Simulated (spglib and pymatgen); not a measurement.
Sc5Re24 in I-43m

Space group I-43m (No. 217); a = b = c = 9.7157 Å, α = β = γ = 90.00°

| atom | site | symmetry | x | y | z |
|---|---|---|---|---|---|
| Sc | 8c | .3m | 0.1835 | 0.1835 | 0.1835 |
| Sc | 2a | -43m | 0.0000 | 0.0000 | 0.0000 |
| Re | 24g | ..m | 0.1399 | 0.1399 | 0.4631 |
| Re | 24g | ..m | 0.0927 | 0.0927 | 0.7151 |

Task: Decompose the zone-centre vibrations into irreducible representations and say which are IR or Raman active.

Result: Point group -43m, 29 atoms in the primitive cell, 87 modes. Γ = 5A1 + 2A2 + 7E + 9T1 + 13T2. Acoustic: T2. IR active: 12T2. Raman active: 5A1 + 7E + 12T2. Silent: 2A2 + 9T1. (Labels as in phonopy's character tables, standard setting.)

The structure is the DFT-relaxed one (GGA, GGA+U or r2SCAN) of Materials Project entry mp-11558. Worked out with spglib and pymatgen to 0.01 Å.
